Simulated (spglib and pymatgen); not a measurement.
**FeH2O2 in C2**

Space group C2 (No. 5); a = 5.739 Å, b = 3.302 Å, c = 4.648 Å, α = 90.00°, β = 95.32°, γ = 90.00°

```json
[
 {"atom": "Fe", "site": "2a", "symmetry": "2", "x": "0.0000", "y": "0.9688", "z": "0.0000"},
 {"atom": "H", "site": "4c", "symmetry": "1", "x": "0.2057", "y": "0.3748", "z": "0.4270"},
 {"atom": "O", "site": "4c", "symmetry": "1", "x": "0.1913", "y": "0.4614", "z": "0.2244"}
]
```

Problem. What layers does a cut along (010) meet, and what is the surface unit cell?

Solution. Surface mesh 4.648 Å × 5.739 Å, angle 95.3°, area 26.56 Å². The stacking repeats (up to a lateral shift) every 1.651 Å. Layers (atoms within 0.1 Å grouped), per mesh:

| layer | height (Å) | atoms | gap to next (Å) |
|---|---|---|---|
| 1 | 0.00 | H2 | 0.29 |
| 2 | 0.29 | O2 Fe | 1.36 |

Coordinates from mp-626689 of the Materials Project (computed, not measured). (spglib and pymatgen; tolerance 0.01 Å.)
